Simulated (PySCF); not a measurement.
Gas-phase reaction: 2 CH3SiH + C4H10 (isobutane) = 2 SiH4 + 2 C3H5 (allyl)

Method: PySCF energies (xtb for GFN2) plus ideal-gas RRHO corrections (1 bar). † marks an energy on the PBE0/def2-TZVP geometry and frequencies; other levels use their own. MP2 freezes the core. Open shells (unrestricted): C3H5 (allyl) (multiplicity 2); the rest are closed-shell singlets. GFN2 has no spin-polarisation term. CH3SiH: computed as isolated molecules; such fragments, hydroxides, amides, oligomers or adducts are transient or little studied in the gas. MP2 isn't extrapolated to the basis-set limit. Warning, spin contamination: C3H5 (allyl) (MP2/def2-SVP†).

PBE/def2-TZVP† gives ΔH°(298 K) = 92 kJ.

Problem. What do MP2/def2-SVP†, GFN2-xTB, PBE0/def2-TZVP give?

Solution. MP2/def2-SVP†: 161 kJ; GFN2-xTB: 104 kJ; PBE0/def2-TZVP: 95 kJ. For scale, ΔH°(298 K) is 92 kJ at this level, 127 kJ at ωB97M-V/def2-TZVP†, and runs from -78 to 169 kJ over the 18 levels computed.
